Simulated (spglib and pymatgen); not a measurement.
Space group P6₃/mcm (No. 193); a = b = 8.2391 Å, c = 5.9759 Å, α = β = 90.00°, γ = 120.00°

```tsv
atom	site	symmetry	x	y	z
Lu	4d	3.2	0.3333	0.6667	0.0000
Lu	6g	m2m	0.2469	0.2469	0.7500
Pt	6g	m2m	0.3952	0.3952	0.2500
```

Problem. Decompose the zone-centre vibrations into irreducible representations and say which are IR or Raman active.

Solution. Point group 6/mmm, 16 atoms in the primitive cell, 48 modes. Γ = 2A1g + 3A2g + B1g + 2B2g + 3E1g + 5E2g + 3A2u + 3B1u + 2B2u + 5E1u + 3E2u. Acoustic: A2u + E1u. IR active: 2A2u + 4E1u. Raman active: 2A1g + 3E1g + 5E2g. Silent: 3A2g + B1g + 2B2g + 3B1u + 2B2u + 3E2u. (Labels as in phonopy's character tables, standard setting.)

Problem. Which tensor components does the point group allow?

Solution. 
| Property | Result |
|---|---|
| Point group | 6/mmm |
| Centre of inversion | yes |
| Chiral (Sohncke) group | no |
| Spontaneous polarisation | forbidden |
| Dielectric tensor | 2 independent; non-zero ε11, ε22, ε33 |
| Piezoelectric tensor | all zero |
| Elastic tensor | 5 independent; non-zero C11, C12, C13, C22, C23, C33, C44, C55, C66 |

(Cartesian frame: a along x, b in the xy plane; Voigt indices.)

The structure is the DFT-relaxed one (GGA, GGA+U or r2SCAN) of Materials Project entry mp-1190342. Worked out with spglib and pymatgen to 0.01 Å.
